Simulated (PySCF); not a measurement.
Gas-phase reaction: InBr + Br2 = InBr3

Method: PySCF energies plus ideal-gas RRHO corrections (1 bar). † marks an energy on the PBE0/def2-TZVP geometry and frequencies; other levels use their own. All species are closed-shell singlets. B3LYP is the form with VWN-RPA correlation. In: scalar-relativistic def2 core potential, no spin-orbit coupling. Br: all electrons, no relativistic terms.

BLYP/def2-TZVP† gives ΔH°(298 K) = -191 kJ.

What do PBE0/def2-TZVP, B3LYP/def2-TZVP†, PBE/def2-TZVP† give?

PBE0/def2-TZVP: -252 kJ; B3LYP/def2-TZVP†: -218 kJ; PBE/def2-TZVP†: -225 kJ. For scale, ΔH°(298 K) is -191 kJ at this level, -262 kJ at ωB97M-V/def2-TZVP†, and runs from -309 to -146 kJ over the 18 levels computed.
